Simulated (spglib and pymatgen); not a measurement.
Simulated powder pattern, Cu Kα, λ = 1.54184 Å (kinematic, ideal powder, no thermal factors, no anomalous dispersion; the 14 strongest lines at most, above 1 %, up to 2θ = 90°):

| 2θ (°) | I/Imax (%) |
|---|---|
| 18.12 | 100 |
| 28.22 | 28 |
| 29.34 | 30 |
| 32.57 | 21 |
| 32.76 | 43 |
| 37.69 | 36 |
| 44.40 | 11 |
| 44.54 | 19 |
| 46.87 | 28 |
| 47.01 | 13 |
| 55.73 | 12 |
| 56.26 | 12 |
| 58.36 | 13 |
| 87.28 | 8.3 |

Task: Pick the candidate that matches the pattern.
A) Sr3SbN, Pm-3m (No. 221), a = b = c = 5.1950 Å, α = β = γ = 90.00°
B) SrHN, Pnma (No. 62), a = 7.5422 Å, b = 3.9527 Å, c = 5.5996 Å, α = β = γ = 90.00°
C) SrH4N2, I4₁/amd, origin choice 1 (No. 141), a = b = 5.4675 Å, c = 10.9956 Å, α = β = γ = 90.00°
D) Sr2HN, R-3m, hexagonal axes (No. 166), a = b = 3.8135 Å, c = 18.9068 Å, α = β = 90.00°, γ = 120.00°

Result: C, SrH4N2, I4₁/amd, origin choice 1 (No. 141), a = b = 5.4675 Å, c = 10.9956 Å, α = β = γ = 90.00°

Other candidates: Sr3SbN, DFT-relaxed, Materials Project mp-7752; SrHN, DFT-relaxed, Materials Project mp-1187172; Sr2HN, DFT-relaxed, Materials Project mp-690794.

Coordinates from mp-696969 of the Materials Project (computed, not measured). By spglib and pymatgen, symprec 0.01 Å.
